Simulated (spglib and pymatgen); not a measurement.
```
CELL_PARAMETERS angstrom
      0.00000     5.36208     5.36208
      5.36208     0.00000     5.36208
      5.36208     5.36208     0.00000
ATOMIC_POSITIONS crystal
  K  0.75000 0.75000 0.75000
  K  0.25000 0.25000 0.25000
  Na 0.50000 0.50000 0.50000
  Dy 0.00000 0.00000 0.00000
  Cl 0.75505 0.24495 0.24495
  Cl 0.24495 0.75505 0.75505
  Cl 0.24495 0.75505 0.24495
  Cl 0.75505 0.24495 0.75505
  Cl 0.24495 0.24495 0.75505
  Cl 0.75505 0.75505 0.24495
```

Q: Convert this structure to an XYZ file.

A: 
```xyz
10
Lattice="0.0000 5.3621 5.3621 5.3621 0.0000 5.3621 5.3621 5.3621 0.0000" Properties=species:S:1:pos:R:3 pbc="T T T"
K      8.0431     8.0431     8.0431
K      2.6810     2.6810     2.6810
Na     5.3621     5.3621     5.3621
Dy     0.0000     0.0000     0.0000
Cl     2.6269     5.3621     5.3621
Cl     8.0973     5.3621     5.3621
Cl     5.3621     2.6269     5.3621
Cl     5.3621     8.0973     5.3621
Cl     5.3621     5.3621     2.6269
Cl     5.3621     5.3621     8.0973
```

Coordinates from mp-1111648 of the Materials Project (computed, not measured). Worked out with spglib and pymatgen to 0.01 Å.
